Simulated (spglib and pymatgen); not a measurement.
Space group P2/c (No. 13); a = 9.0088 Å, b = 4.9940 Å, c = 7.0026 Å, α = γ = 90.00°, β = 99.58°

| atom | site | symmetry | x | y | z |
|---|---|---|---|---|---|
| Cs | 2f | 2 | 0.5000 | 0.3858 | 0.2500 |
| V | 4g | 1 | 0.1561 | 0.0055 | 0.3725 |
| Cr | 2c | -1 | 0.0000 | 0.5000 | 0.0000 |
| O | 4g | 1 | 0.3255 | 0.1169 | 0.8724 |
| O | 4g | 1 | 0.1008 | 0.1572 | 0.1089 |
| O | 4g | 1 | 0.1912 | 0.3229 | 0.4693 |
| O | 2e | 2 | 0.0000 | 0.7140 | 0.2500 |

Q: With the formal charges Cs +1, V +5, Cr +3, O -2, give the electrostatic site potentials and the Ewald energy per formula unit.

A: Ewald energy -494.76 eV per CsV2CrO7 (-47738 kJ/mol). Potentials: Cs (2f) -16.25 V, V (4g) -48.04 V, Cr (2c) -28.39 V, O (4g at 0.325, 0.117, 0.872) 21.64 V, O (4g at 0.101, 0.157, 0.109) 35.52 V, O (4g at 0.191, 0.323, 0.469) 27.63 V, O (2e) 34.24 V (zero of potential: the cell average). This is the point-charge term alone, without repulsion, polarisation or covalency.

Coordinates from mp-1191871 of the Materials Project (computed, not measured). Worked out with spglib and pymatgen to 0.01 Å.
